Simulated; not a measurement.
Someone proposes this structure and relaxes it. [Al(Me)2(OSiH3)]+, multiplicity 2.

```xyz
14

Al     0.1011     0.5019     0.3016
C      1.6467     1.6602    -0.2461
H      2.5909     1.1809    -0.0272
H      1.5673     2.6327     0.2441
H      1.6309     1.8788    -1.3579
C     -1.1701     0.7806     1.7962
H     -1.8057    -0.0885     1.9510
H     -1.7845     1.6180     1.6511
H     -0.6273     0.9584     2.7667
O     -0.1945    -0.8907    -0.6150
Si    -0.4227    -2.2949    -1.4722
H     -1.6605    -2.8689    -0.9390
H      0.6791    -3.1637    -1.1994
H     -0.5505    -1.9048    -2.8540
```
Charge +1, spin multiplicity 2.

Question: Describe the outcome of relaxing it with PBE0/def2-TZVP, unrestricted as run.

Answer: After 32 energy evaluations the energy has fallen by 45.1 kJ/mol and the intended bonds are there, in a shape that is trigonal planar. The end point (C1): very flat minimum (lowest mode 4 cm⁻¹; its symmetry is not resolved).

Final geometry:
Bond lengths (Å): Al1–C2 2.087, Al1–C6 1.988, Al1–O10 1.635, C2–H3 1.093, C2–H4 1.085, C2–H5 1.093, C6–H7 1.095, C6–H8 1.090, C6–H9 1.089, O10–Si11 1.671, Si11–H12 1.480, Si11–H13 1.479, Si11–H14 1.479; angles (°): C2–Al1–C6 105.9, C2–Al1–O10 119.5, C6–Al1–O10 134.6, Al1–C2–H3 98.2, Al1–C2–H4 110.0, Al1–C2–H5 98.0, H3–C2–H4 115.8, H3–C2–H5 115.4, H4–C2–H5 115.9, Al1–C6–H7 101.3, Al1–C6–H8 108.7, Al1–C6–H9 108.7, H7–C6–H8 112.7, H7–C6–H9 112.7, H8–C6–H9 112.0, Al1–O10–Si11 179.9, O10–Si11–H12 107.1, O10–Si11–H13 107.3, O10–Si11–H14 107.3, H12–Si11–H13 111.6, H12–Si11–H14 111.5, H13–Si11–H14 111.7.

No other multiplicity that converged ends lower. At the end point <S²> = 0.76. Bonds are judged by distance (1.2 times the sum of covalent radii, 1.32 for bridging hydrogen, 1.5 where pieces are held stiffly; atoms across a flat four-ring of two O, N, S or halogen bridges, and doubly bridged s-block atoms, are not joined).
